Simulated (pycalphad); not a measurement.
Source of the numbers: pycalphad with the COST 507 light-alloy database (1999); pressure 1 atm. These are 1990s assessments: newer ones move some temperatures and phases. Kinetics are ignored, which matters at the lower temperatures.

**Question.** How does the equilibrium phase assembly of Nb-3.733Ti (wt.%) change on cooling from 2727 °C to 227 °C?

**Answer.** 
```tsv
T (°C)	phases above	phases below
2409.2	liquid	bcc + liquid
2360.5	bcc + liquid	bcc
421.1	bcc	bcc + hcp
```
Changes were sought between steps of 100 K, so a narrower field can be missed.
